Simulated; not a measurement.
# 1T-GeClBr bilayer (like faces together) in a perpendicular field, part 3 of 3

What dipole does a perpendicular field induce in the 1T-GeClBr bilayer (like faces together), and does the gap follow? A positive field points along +c.

Plane-wave DFT, PBE-D3(BJ), built-in PAW (the session's first sound run).

So far, gap along the path (eV): step 3 (single point, field 0, start network) 2.52; step 4 (field 0.1 V/Å) 2.38; step 5 (field -0.1 V/Å) 2.42; step 6 (field 0.5 V/Å) 1.69; step 7 (field -0.3 V/Å) 2.08.

## 8. Response, atoms held

This step: plane-wave DFT, PBE-D3(BJ), built-in PAW; response to a field along the normal, atoms held.

The dipoles give the slope, and the difference of two potentials shows where the field is screened.

Numbers from this step:

| Quantity | Value |
| --- | --- |
| equivalent conductor thickness p/(ε₀AE) | 9.105 Å |
| distance between the outer atoms | 9.159 Å |

The dipole of the cell by applied field:

```csv
applied field (V/Å),dipole of the cell (e·Å)
-0.300,-0.205
-0.100,-0.0695
0.000,-0.00152
0.100,0.0664
0.500,0.339
```

Local field over the applied field, running mean. From the potentials at -0.1 and 0.1 V/Å; running mean over 2.5 Å. Local field over applied field against z:

z (Å), local field over applied field and a bar:
```
      4.5      0.999 ##############################
      5.0      0.998 ##############################
      5.5      0.993 ##############################
      6.0      0.977 #############################
      6.5      0.936 ############################
      7.0      0.843 #########################
      7.5      0.699 ####################
      8.0      0.529 ##############
      8.5      0.358 #########
      9.0      0.215 ####
      9.5      0.128 #
     10.0      0.094 
     10.5      0.089 
     11.0      0.110 #
     11.5      0.160 ##
     12.0      0.249 #####
     12.5      0.369 #########
     13.0      0.472 #############
     13.5      0.515 ##############
     14.0      0.493 #############
     14.5      0.406 ##########
     15.0      0.286 ######
     15.5      0.184 ###
     16.0      0.122 #
     16.5      0.092 
     17.0      0.089 
     17.5      0.113 #
     18.0      0.181 ###
     18.5      0.308 #######
     19.0      0.474 #############
     19.5      0.646 ##################
     20.0      0.802 #######################
     20.5      0.913 ###########################
     21.0      0.968 #############################
     21.5      0.990 ##############################
     22.0      0.997 ##############################
     22.5      0.999 ##############################
     23.0      1.000 ##############################
```

Electrons, planar mean, per unit field. Induced electron density against z:

z (Å), induced electron density (e/Å³ per V/Å) and a bar from the least value:
```
      4.5    0.00000 ###############
      5.0    0.00001 ###############
      5.5    0.00003 ###############
      6.0    0.00010 ###############
      6.5    0.00030 ################
      7.0    0.00086 ###################
      7.5    0.00211 ########################
      8.0    0.00346 ##############################
      8.5    0.00225 #########################
      9.0    0.00097 ###################
      9.5    0.00030 ################
     10.0   -0.00035 #############
     10.5   -0.00024 ##############
     11.0    0.00030 ################
     11.5   -0.00049 #############
     12.0   -0.00110 ##########
     12.5   -0.00216 #####
     13.0   -0.00264 ###
     13.5   -0.00043 #############
     14.0    0.00212 ########################
     14.5    0.00255 ##########################
     15.0    0.00145 #####################
     15.5    0.00075 ##################
     16.0   -0.00011 ##############
     16.5   -0.00005 ###############
     17.0    0.00037 ################
     17.5    0.00000 ###############
     18.0   -0.00076 ############
     18.5   -0.00167 ########
     19.0   -0.00341 
     19.5   -0.00264 ###
     20.0   -0.00117 ##########
     20.5   -0.00043 #############
     21.0   -0.00014 ##############
     21.5   -0.00004 ###############
     22.0   -0.00001 ###############
     22.5    0.00000 ###############
     23.0    0.00000 ###############
```

The smaller of the gaps on the path and on the k-mesh, counted as 0 under 0.03 eV. Gap against applied field:

| applied field (V/Å) | gap (eV) |
| --- | --- |
| -0.300 | 2.08 |
| -0.100 | 2.42 |
| 0.000 | 2.52 |
| 0.100 | 2.38 |
| 0.500 | 1.69 |

By hand: between -0.1 and 0.1 V/Å the dipole changes by 0.1359 e·Å, a slope of 0.6795 e·Å²/V. A perfect conductor of thickness t has p = ε₀AEt, so t = 180.95 × 0.6795 / 13.504 = 9.10 Å (e/ε₀ = 180.95 V·Å, A in Å²).

The induced dipole is that of a conductor 9.10 Å thick.

## 9. With spin-orbit coupling, k-mesh 12×12×1

This step: plane-wave DFT, PBE, fully relativistic PAW with spin-orbit coupling.

Heavy atoms split their bands by spin-orbit coupling, so this run uses fully relativistic files and two-component states.

Input file input.yaml:

```yaml
crystal:
  lattice:
    - [3.9487471133, 0.0, 0.0]
    - [-1.9743735567, 3.4197153133, 0.0]
    - [0.0, 0.0, 27.1585519829]
  atoms:
    - { symbol: Br, position: [0.6666666667, 0.3333333333, 0.331387329] }
    - { symbol: Ge, position: [0.0, 0.0, 0.3924803313] }
    - { symbol: Cl, position: [0.3333333333, 0.6666666667, 0.4454235036] }
    - { symbol: Br, position: [0.0, 0.0, 0.668612671] }
    - { symbol: Ge, position: [0.3333333333, 0.6666666667, 0.6075261833] }
    - { symbol: Cl, position: [0.6666666667, 0.3333333333, 0.5545855401] }
kpoints:
  mp_grid: { grid: [12, 12, 1] }
  band_path:
    path: [[0, 0, 0], [0.5, 0, 0], [0.33333333, 0.33333333, 0], [0, 0, 0]]
    npoints: 16
hamiltonian:
  xc: pbe
  pseudopotentials: { kind: paw_fr }
magnetization:
  noncollinear: true
  spin_orbit: true
scf:
  occupations: { method: fermi_dirac, width: 0.02585 }
  convergence: { dr2_threshold: 1.0e-09 }
efield:
  axis: 3
  dipole_correction: true
  ramp_position: 0.97
  ramp_width: 0.06
  amplitude: 0
output:
  write_potential: true
  write_density: true
  volumetric_format: npy
```

On the command line:

```console
> dft run input.yaml --threads 4 --pin off --max-ram 6144MiB --backend cpu --events-out ev --progress --plain --runs-dir out
```

Numbers of over 12 decimals in the logs are rounded to 6 here.

Log:

```text
[...]
non-collinear run that drives no moment, with spin-orbit: no starting moment large enough to seed its density (crystal.atoms[].spin), no starting occupations that ask for one, no magnetisation constraint and no magnetic field, so the semilocal B_xc is pinned to zero
Crystal: 6 atoms, lattice volume = 366.738 Å³
Basis set: ecut = 420 eV, 7291 PW (Γ)
Bands: 68, of which v1, the nominal top of the filled ones, is band 56 counted from 1 (55 counted from 0)
Symmetry: 6 space group operations + 6 with time reversal
[...]
k-points: 19 of 144 (time reversal used)
Projection manifold: j_resolved (fully-relativistic pseudo-atomic orbitals)
[...]
SCF iter   1: F=—  HF=-16320.884573 eV  |F-HF|=—  |Δ(HF+E_count)|=         —  Δρ=1.68e-2  dr2=2.36e0  dr2_m=0.00e0 (ungated)  ethr=3.10e-3  |M|=0.00e0 ∫|m|=0.00e0 μB  |m|>n=0.0e0 m-floor=0.0e0 τ_xc=0.0e0  β_m=0.30  p=0.000 e·Å  D=6.18e-10 V/Å  ΔV_dip=-0.00 eV  dr2_dipole=1.14e-6  V_vac-E_F(+/−)=5.30/5.30 eV  ⟨swp⟩=10.4  Hψ=6446  notcnv=0
[...]
spin=Noncollinear: Resta preconditioning applied to the charge; magnetization (m_x, m_y, m_z) channels mix plain (no charge-response kernel on spin).
SCF iter   2: F=—  HF=-16320.359694 eV  |F-HF|=—  |Δ(HF+E_count)|=   5.25e-1  Δρ=9.03e-3  dr2=5.61e-1  dr2_m=0.00e0 (ungated)  ethr=3.10e-3  |M|=0.00e0 ∫|m|=0.00e0 μB  |m|>n=0.0e0 m-floor=0.0e0 τ_xc=0.0e0  β_m=0.44  p=-0.000 e·Å  D=-1.99e-4 V/Å  ΔV_dip=0.01 eV  dr2_dipole=1.39e-6  V_vac-E_F(+/−)=5.35/5.35 eV  ⟨swp⟩=3.3  Hψ=1829  notcnv=0  defer=132
[...]
SCF iter  12: F=-16320.264299 eV  HF=-16320.264299 eV  |F-HF|=1.55e-10  |Δ(HF+E_count)|=  9.90e-10  Δρ=1.95e-7  dr2=1.42e-10  dr2_m=0.00e0 (ungated)  ethr=1.79e-12  |M|=0.00e0 ∫|m|=0.00e0 μB  |m|>n=0.0e0 m-floor=0.0e0 τ_xc=0.0e0  p=-0.002 e·Å  D=-7.51e-4 V/Å  ΔV_dip=0.02 eV  dr2_dipole=5.64e-12  V_vac-E_F(+/−)=5.28/5.26 eV  ⟨swp⟩=10.3  Hψ=3908  notcnv=0
SCF 1 converged in 12 iterations: F = -16320.264299 eV  dr2 = 1.42e-10
[...]
SCF converged after 12 iterations
Magnetization: |M| = 0.0000 μB,  M = (+0.0000, +0.0000, +0.0000) μB
Absolute magnetization: 0.0000 μB (∫|m|)
  site 0: m = (+0.0000, +0.0000, +0.0000) μB, |m| = 0.0000 μB  (R = 1.16 Å)
  site 1: m = (+0.0000, +0.0000, +0.0000) μB, |m| = 0.0000 μB  (R = 1.11 Å)
  site 2: m = (+0.0000, +0.0000, +0.0000) μB, |m| = 0.0000 μB  (R = 1.11 Å)
  site 3: m = (+0.0000, +0.0000, +0.0000) μB, |m| = 0.0000 μB  (R = 1.16 Å)
  site 4: m = (+0.0000, +0.0000, +0.0000) μB, |m| = 0.0000 μB  (R = 1.11 Å)
  site 5: m = (+0.0000, +0.0000, +0.0000) μB, |m| = 0.0000 μB  (R = 1.11 Å)
Free energy (F): -16320.264299 eV
[...]
Internal energy: -16320.264299 eV  (E = F + TS)
E sigma→0 (E₀):  -16320.264299 eV
Fermi energy:    -0.820292 eV
Dipole field:    D = -0.000753 V/Å  (p = -0.001527 e·Å, saw-weighted, corrected)
Work function:   Φ+ = 5.2815 eV   Φ− = 5.2610 eV
[...]
--- Band table (eV; the first three rows and the last of 19) ---
  k-point 0: bands = [... 52 lower, -2.7771, -2.7771, -2.4222, -2.4222, 0.3797, 0.3797, 0.4385, 0.4385, ... 8 higher]
  k-point 1: bands = [... 52 lower, -2.5421, -2.5288, -2.2861, -2.2736, 0.6099, 0.6220, 0.6705, 0.6822, ... 8 higher]
  k-point 2: bands = [... 52 lower, -2.2925, -2.2704, -2.1621, -2.1405, 0.9371, 0.9447, 1.0672, 1.0737, ... 8 higher]
  k-point 18: bands = [... 52 lower, -2.2563, -2.2208, -2.1540, -2.1209, 2.0645, 2.0925, 2.0962, 2.1665, ... 8 higher]
```

Wall time 2.1 min (4 threads of Arm Neoverse V1, shared host); peak memory 2.4 GiB.

This step gave:

```
gap on the k-mesh                  : 2.458 eV
dipole along the normal            : -0.001527 e·Å
gap along the path                 : 2.457 eV
smallest direct gap along the path : 2.802 eV
step between the vacuum levels     : 0.02046 eV
ionisation energy, upper face      : 6.538 eV
electron affinity, upper face      : 4.082 eV
ionisation energy, lower face      : 6.518 eV
gap, the smaller of path and mesh  : 2.457 eV
```

Electronic bands along the path, in eV, zero at the Fermi level of the run, which the smearing sets inside the gap:

| point | band 53 | band 54 | band 55 | band 56 | band 57 | band 58 | band 59 | band 60 |
| --- | --- | --- | --- | --- | --- | --- | --- | --- |
| Γ | -1.96 | -1.96 | -1.60 | -1.60 | 1.20 | 1.20 | 1.26 | 1.26 |
| halfway | -1.51 | -1.50 | -1.37 | -1.36 | 1.86 | 1.86 | 2.08 | 2.08 |
| M | -1.98 | -1.98 | -1.87 | -1.87 | 2.10 | 2.10 | 2.25 | 2.25 |
| halfway | -1.62 | -1.59 | -1.52 | -1.49 | 2.61 | 2.65 | 2.72 | 2.75 |
| K | -1.44 | -1.40 | -1.33 | -1.30 | 2.88 | 2.91 | 2.92 | 2.99 |
| halfway | -1.44 | -1.39 | -1.30 | -1.26 | 2.28 | 2.39 | 2.48 | 2.50 |
| Γ | -1.96 | -1.96 | -1.60 | -1.60 | 1.20 | 1.20 | 1.26 | 1.26 |

The gap is 2.46 eV, with the valence edge 6.54 eV and the conduction edge 4.08 eV under the upper vacuum level.

## 10. With spin-orbit coupling, k-mesh 12×12×1, field 0.2 V/Å

The same in a field along the normal.

Edit input.yaml of step 9 so:

```diff
@@ -14,5 +14,3 @@
   mp_grid: { grid: [12, 12, 1] }
-  band_path:
-    path: [[0, 0, 0], [0.5, 0, 0], [0.33333333, 0.33333333, 0], [0, 0, 0]]
-    npoints: 16
+  band_path: { path: [[0, 0, 0], [0.12, 0, 0]], npoints: 24 }
 hamiltonian:
@@ -29,5 +27,5 @@
   dipole_correction: true
-  ramp_position: 0.97
-  ramp_width: 0.06
-  amplitude: 0
+  ramp_position: 0.9595
+  ramp_width: 0.081
+  amplitude: 0.2
 output:
```

Log:

```text
[...]
Crystal: 6 atoms, lattice volume = 366.738 Å³
Basis set: ecut = 420 eV, 7291 PW (Γ)
Bands: 68, of which v1, the nominal top of the filled ones, is band 56 counted from 1 (55 counted from 0)
Symmetry: 6 space group operations + 6 with time reversal
[...]
k-points: 19 of 144 (time reversal used)
[...]
k-point 1: bands = [... 52 lower, -2.6645, -2.5868, -2.2332, -2.1403, 0.4449, 0.4725, 0.8132, 0.8464, ... 8 higher]
  k-point 2: bands = [... 52 lower, -2.4587, -2.3539, -2.0850, -1.9700, 0.7930, 0.8341, 1.1678, 1.2142, ... 8 higher]
  k-point 18: bands = [... 52 lower, -2.4277, -2.3294, -2.0512, -1.9504, 1.9160, 1.9866, 2.0546, 2.1245, ... 8 higher]
[key lines of the parts left out:]
SCF converged after 12 iterations
Magnetization: |M| = 0.0000 μB,  M = (+0.0000, +0.0000, +0.0000) μB
Free energy (F): -16320.277589 eV
Fermi energy:    -0.819666 eV
Dipole field:    D = 0.066330 V/Å  (p = 0.134432 e·Å, saw-weighted, corrected)
```

The job ended after 99 s (4 threads; peak memory 2.4 GiB; 6.5 min of CPU time).

Numbers from this step:

| Property | Result |
| --- | --- |
| gap on the k-mesh | 2.139 eV |
| dipole along the normal | 0.1344 e·Å |
| gap along the path | 2.265 eV |
| smallest direct gap along the path | 2.542 eV |
| gap, the smaller of path and mesh | 2.139 eV |

The dipole is 0.134 e·Å, and the gap 2.139 eV.

## 11. Spin splitting near the zone centre

This step: plane-wave DFT, PBE, fully relativistic PAW with spin-orbit coupling; spin splitting near the zone centre.

Levels that meet at the zone centre are followed outwards; a split that grows in proportion to k gives the Rashba parameter as ΔE/2k.

This step gave:

| Item | Value |
| --- | --- |
| largest split over 2k that stays linear in k | 0.8654 eV Å |

Groups of levels that meet at the zone centre and whose split, tested at two k, grows in proportion to k or stays under 1 meV; groups that fail this test are left out. Spin splitting, by row:

```
level at the first point (eV from the Fermi level)  states  split at k = 0.028 1/A (eV)  split over 2k (eV Å)
                                            -2.401       2                       0.0477                0.8654
                                             -2.02       2                       0.0155                0.2812
                                            -1.525       2                       0.0252                0.4572
                                              1.04       2                       0.0047               0.08527
                                             1.414       2                       0.0058                0.1052
                                             2.241       2                       0.0016               0.02903
                                              2.43       2                            0                     0
```

## 12. The same run with other settings: scf.n_extra_bands = 8

This step: plane-wave DFT, PBE-D3(BJ), built-in PAW.

A run with a changed input: it repeats the earlier run at 0.1 V/Å with scf.n_extra_bands to 8.

input.yaml, the sections that differ from step 10:

```yaml
kpoints:
  mp_grid: { grid: [18, 18, 1] }
  band_path:
    path: [[0, 0, 0], [0.5, 0, 0], [0.33333333, 0.33333333, 0], [0, 0, 0]]
    npoints: 16
hamiltonian:
  xc: pbe
  dispersion: d3bj
scf:
  occupations: { method: fermi_dirac, width: 0.02585 }
  convergence: { dr2_threshold: 1.0e-10 }
  n_extra_bands: 8
efield:
  axis: 3
  dipole_correction: true
  ramp_position: 0.9595
  ramp_width: 0.081
  amplitude: 0.1
# crystal, output: as in step 10
# magnetization: removed
```

Log:

```text
[...]
Crystal: 6 atoms, lattice volume = 366.738 Å³
Basis set: ecut = 420 eV, 7291 PW (Γ)
Bands: 36, of which v1, the nominal top of the filled ones, is band 28 counted from 1 (27 counted from 0)
Symmetry: 6 space group operations
[...]
k-points: 37 of 324 (time reversal used)
[...]
SCF iter   1: F=—  HF=-16321.082588 eV  |F-HF|=—  |Δ(HF+E_count)|=         —  Δρ=1.68e-2  dr2=2.36e0  ethr=3.10e-3  p=0.082 e·Å  D=4.06e-2 V/Å  ΔV_dip=-1.10 eV  dr2_dipole=8.14e-4  V_vac-E_F(+/−)=5.95/4.62 eV  ⟨swp⟩=10.2  Hψ=6844  notcnv=0
[...]
SCF iter  13: F=-16320.459902 eV  HF=-16320.459902 eV  |F-HF|=2.36e-11  |Δ(HF+E_count)|=  8.55e-11  Δρ=6.18e-8  dr2=2.83e-11  ethr=1.00e-12  p=0.066 e·Å  D=3.28e-2 V/Å  ΔV_dip=-0.89 eV  dr2_dipole=8.39e-14  V_vac-E_F(+/−)=6.02/4.48 eV  ⟨swp⟩=11.5  Hψ=4122  notcnv=0
SCF 1 converged in 13 iterations: F = -16320.459902 eV  dr2 = 2.83e-11
[...]
SCF converged after 13 iterations
Free energy (F): -16320.459902 eV
[...]
Internal energy: -16320.459902 eV  (E = F + TS)
E sigma→0 (E₀):  -16320.459902 eV
Fermi energy:    -0.830737 eV
Dipole field:    D = 0.032771 V/Å  (p = 0.066418 e·Å, saw-weighted, corrected)
Work function:   not extracted (applied field tilts the vacuum); planar V_es + V_field profile in the machine report
[...]
--- Band table (eV; the first three rows and the last of 37) ---
  k-point 0: bands = [... 24 lower, -3.1416, -3.1416, -2.8521, -2.4201, 0.3145, 0.5189, 1.5954, 1.5954, ... 4 higher]
  k-point 1: bands = [... 24 lower, -3.2896, -3.1508, -2.7057, -2.3410, 0.4292, 0.6323, 1.5636, 1.6297, ... 4 higher]
  k-point 2: bands = [... 24 lower, -3.3945, -3.1781, -2.4783, -2.2109, 0.6938, 0.8961, 1.5241, 1.7243, ... 4 higher]
  k-point 36: bands = [... 24 lower, -3.7042, -3.6607, -2.2994, -2.0927, 2.0460, 2.1172, 2.3827, 2.4214, ... 4 higher]
```

The job ended after 28 s (4 threads; peak memory 0.93 GiB).

This step gave:

- gap on the k-mesh: 2.385 eV
- dipole along the normal: 0.06642 e·Å
- gap along the path: 2.379 eV
- smallest direct gap along the path: 2.735 eV
- gap, the smaller of path and mesh: 2.379 eV

The electronic bands at the labelled points (eV, zero at the Fermi level of the run, which the smearing sets inside the gap):

```csv
point,band 25,band 26,band 27,band 28,band 29,band 30,band 31,band 32
Γ,-2.31,-2.31,-2.02,-1.59,1.15,1.35,2.43,2.43
halfway,-2.69,-2.47,-1.55,-1.33,1.84,2.13,2.90,2.94
M,-2.82,-2.64,-2.03,-1.83,2.07,2.32,3.16,3.39
halfway,-2.91,-2.77,-1.65,-1.46,2.61,2.78,3.06,3.19
K,-2.87,-2.83,-1.47,-1.26,2.88,2.95,3.21,3.25
halfway,-2.88,-2.57,-1.45,-1.24,2.32,2.53,2.64,2.80
Γ,-2.31,-2.31,-2.02,-1.59,1.15,1.35,2.43,2.43
```

```
                               quantity  this run  earlier run  difference
          dipole along the normal (e·Å)   0.06642      0.06642     -1.9e-6
                gap along the path (eV)     2.379        2.379      2.0e-6
smallest direct gap along the path (eV)     2.735        2.735      2.0e-6
                 gap on the k-mesh (eV)     2.385        2.385      1.8e-6
```

Nothing in the table moves by 0.01 in its unit (for the dipole 0.5 % and 5e-5 e·Å).

## 13. Varying the input

An input spoilt on purpose, to show how the run answers: it repeats the earlier run at 0.1 V/Å with efield.amplitude from 0.1 to 0 and efield.dipole_correction from true to false, and scf.max_iter set to 100.

Edit input.yaml of step 12 so:

```diff
@@ -23,9 +23,9 @@
   convergence: { dr2_threshold: 1.0e-10 }
-  n_extra_bands: 8
+  max_iter: 100
 efield:
   axis: 3
-  dipole_correction: true
+  dipole_correction: false
   ramp_position: 0.9595
   ramp_width: 0.081
-  amplitude: 0.1
+  amplitude: 0
 output:
```

Log:

```text
Error: invalid value for `efield.amplitude`: is zero with dipole_correction: false — the section would apply nothing; set a non-zero amplitude, enable dipole_correction, or remove the block
```

The job ended after 0.03 s (4 threads; peak memory 0.031 GiB).

The run ended with an error.

The program's message: “Error: invalid value for `efield.amplitude`: is zero with dipole_correction: false — the section would apply nothing; set a non-zero amplitude, enable dipole_correction, or remove the block”

The fault put into the input: a field block that applies nothing.

## 14. Summary of results

```yaml
gap_without_field: 2.52 eV
ionisation_energy_upper_face: 6.60 eV
electron_affinity_upper_face: 4.08 eV
step_between_the_vacuum_levels: 0.0204 eV
equivalent_conductor_thickness_atoms_held: 9.10 Å
largest_split_over_2k_that_stays_linear_in_k_at_0p2_v_a: 0.865 eV Å
```

What this shows: The induced dipole equals that of a perfect conductor 9.10 Å thick, while the outer atoms lie 9.16 Å apart; an out-of-plane ε follows only once a thickness t is chosen, by 1 − 1/ε = 9.10 Å / t. The two faces differ: the vacuum level above lies 0.02 eV higher than the one below. The gap goes from 2.52 eV to 1.69 eV at 0.5 V/Å. In a field the lowest empty level of a wide-gap layer can be a state in the vacuum, whose place depends on the cell. With the field reversed the gap is 2.08 eV at -0.3 V/Å. Semilocal functionals give gaps that are too small, and excitons are not included. The field series itself is without spin-orbit coupling.

[Logs are printed without paths, hosts, clocks, repeated set-up lines and the standing remarks that a program may print on its own settings, such as how far it seeks lower states.]

[Hosts, paths, dates, database ids (printed as entryN), source tags and the programs' standing remarks are cut or masked in the printed files.]

[Maps of the electrostatic potential energy from the program leave out the sawtooth potential of an applied field or a dipole correction, so their vacuum need not be flat; planar profiles and work functions include it.]
